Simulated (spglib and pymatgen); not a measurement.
# Sr3Ca(NCl)2 in Cm

```cif
data_Ca2Cl4N4Sr6
_chemical_formula_sum 'Sr6 Ca2 N4 Cl4'
_space_group_name_H-M_alt 'Cm'
_space_group_IT_number 8
_space_group_name_Hall 'C -2y'
_cell_length_a 14.22336
_cell_length_b 3.85091
_cell_length_c 6.67313
_cell_angle_alpha 90.000
_cell_angle_beta 98.971
_cell_angle_gamma 90.000
loop_
_space_group_symop_operation_xyz
  'x, y, z'
  'x, -y, z'
  'x+1/2, y+1/2, z'
  'x+1/2, -y+1/2, z'
loop_
_atom_site_label
_atom_site_type_symbol
_atom_site_symmetry_multiplicity
_atom_site_Wyckoff_symbol
_atom_site_fract_x
_atom_site_fract_y
_atom_site_fract_z
_atom_site_occupancy
Sr1 Sr 2 a 0.34960 0.50000 0.61850 1
Sr2 Sr 2 a 0.15680 0.00000 0.38480 1
Sr3 Sr 2 a 0.15420 0.50000 0.88540 1
Ca1 Ca 2 a 0.33830 0.00000 0.10990 1
N1 N 2 a 0.25400 0.50000 0.24510 1
N2 N 2 a 0.25210 0.00000 0.75740 1
Cl1 Cl 2 a 0.49960 0.00000 0.49210 1
Cl2 Cl 2 a 0.49550 0.50000 0.00670 1
```

Problem. How many optical modes are there at Γ, of which symmetry, and which show in IR and Raman spectra?

Solution. Point group m, 8 atoms in the primitive cell, 24 modes. Γ = 16A' + 8A''. Acoustic: 2A' + A''. IR active: 14A' + 7A''. Raman active: 14A' + 7A''. Silent: none. (Labels as in phonopy's character tables, standard setting.)

The structure is the DFT-relaxed one (GGA, GGA+U or r2SCAN) of Materials Project entry mp-1218385. Worked out with spglib and pymatgen to 0.01 Å.
